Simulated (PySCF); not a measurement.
Gas-phase reaction: 3 (CH3)3SiOH + C4H2 ⇌ 3 (CH3)2SiH2 + 3 CO + C4H8 (isobutene)

Computed with PySCF (xtb for GFN2) and rigid-rotor harmonic-oscillator thermochemistry at 1 bar. † marks an energy on the PBE0/def2-TZVP geometry and frequencies; other levels use their own. CCSD(T) freezes the core. 6-31G* has spherical d functions here. All species are closed-shell singlets. CCSD(T) isn't extrapolated to the basis-set limit.

```tsv
level	ΔH°(298 K), kJ
BLYP/def2-TZVP†	?
CCSD(T)/def2-SVP†	?
GFN2-xTB	625
HF/6-31G*	91
M06-2X/def2-TZVP†	?
PBE0/def2-SVP†	?
r2SCAN/def2-TZVP†	428
ωB97X-V/def2-TZVP†	343
```

Q: Some entries are withheld; supply them.

A: 
- BLYP/def2-TZVP†, ΔH°(298 K), kJ: 304
- CCSD(T)/def2-SVP†, ΔH°(298 K), kJ: 177
- M06-2X/def2-TZVP†, ΔH°(298 K), kJ: 400
- PBE0/def2-SVP†, ΔH°(298 K), kJ: 339
